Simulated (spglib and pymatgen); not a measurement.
## ZnPb₂F₆ structure problem

The cell below is in an arbitrary setting: basis, origin, orientation and order of atoms are not standard.

```
ZnPb2F6
1.0
    0.00000     5.64752     0.00000
    0.00000     0.00000    15.90396
    5.64752     5.64752   -15.90396
F Pb Zn
24 8 4
Direct
  0.53896   0.25031   0.25699
  0.32516   0.60195   0.36389
  0.43206   0.17613   0.56044
  0.93206   0.64194   0.56044
  0.93206   0.21032   0.06044
  0.53896   0.99505   0.75699
  0.43206   0.17613   0.06044
  0.43206   0.92613   0.06044
  0.93206   0.91788   0.06044
  0.43206   0.67613   0.06044
  0.93206   0.14194   0.56044
  0.43206   0.92613   0.56044
  0.93206   0.49505   0.75699
  0.93206   0.10195   0.36389
  0.93206   0.71032   0.06044
  0.93206   0.43438   0.56044
  0.93206   0.41788   0.06044
  0.32516   0.85721   0.86389
  0.93206   0.75031   0.25699
  0.43206   0.42613   0.56044
  0.43206   0.42613   0.06044
  0.43206   0.67613   0.56044
  0.93206   0.93438   0.56044
  0.93206   0.35721   0.86389
  0.93206   0.07241   0.80123
  0.41364   0.27985   0.81965
  0.93206   0.77985   0.81965
  0.93206   0.59083   0.31965
  0.45048   0.76143   0.30123
  0.41364   0.09083   0.31965
  0.45048   0.57241   0.80123
  0.93206   0.26143   0.30123
  0.43206   0.92613   0.81044
  0.43206   0.42613   0.31044
  0.93206   0.42613   0.81044
  0.93206   0.92613   0.31044
```

**Question.** Determine the space group and list the independent atoms.

**Answer.** Tetragonal, point group 4/mmm, Pearson symbol tP36; the primitive cell holds 36 atoms. Sites, in one of the equivalent choices of origin:

Space group P4₂/ncm, origin choice 1 (No. 138); a = b = 5.6475 Å, c = 15.9040 Å, α = β = γ = 90.00°

| atom | site | symmetry | x | y | z |
|---|---|---|---|---|---|
| Zn | 4d | ..2/m | 0.7500 | 0.7500 | 0.7500 |
| Pb | 8i | ..m | 0.2592 | 0.2408 | 0.0945 |
| F | 4e | 2.mm | 0.0000 | 0.5000 | 0.0082 |
| F | 4b | -4.. | 0.0000 | 0.0000 | 0.0000 |
| F | 4e | 2.mm | 0.0000 | 0.5000 | 0.2158 |
| F | 8i | ..m | 0.6966 | 0.1966 | 0.1276 |
| F | 4a | 2.22 | 0.0000 | 0.0000 | 0.2500 |

Coordinates from mp-20006 of the Materials Project (computed, not measured). By spglib and pymatgen, symprec 0.01 Å.
